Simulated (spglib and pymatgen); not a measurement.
A powder of Sr(GeRu)₂ is tetragonal.

Simulated powder pattern, Mo Kα, λ = 0.71073 Å (kinematic, ideal powder, no thermal factors, no anomalous dispersion; the 18 strongest lines at most, above 1 %, up to 2θ = 45°):

```
2θ (°)  I/Imax (%)
------  ----------
7.89            43
15.16           76
15.53          100
18.93           84
20.54           15
20.75           43
24.34           42
26.90           30
27.40           43
31.02          9.9
31.21           26
34.22           18
36.59           11
37.39           16
38.41          9.5
38.77           28
42.23           11
43.15           13
```

Question: Index the lines and give the lattice centring and cell parameters.

Answer: Centring I, a = b = 4.322 Å, c = 10.334 Å, α = β = γ = 90.00°. Lines: 7.89° (002), 15.16° (103), 15.53° (112), 18.93° (200), 20.54° (202), 20.75° (114), 24.34° (213), 26.90° (220), 27.40° (116), 31.02° (303), 31.21° (312), 34.22° (314), 36.59° (323), 37.39° (208), 38.41° (400), 38.77° (316), 42.23° (228), 43.15° (420). The structure behind the pattern has space group I4/mmm (No. 139); the lines alone need not fix it.

Structure: Materials Project mp-19787, relaxed with DFT. (spglib and pymatgen; tolerance 0.01 Å.)
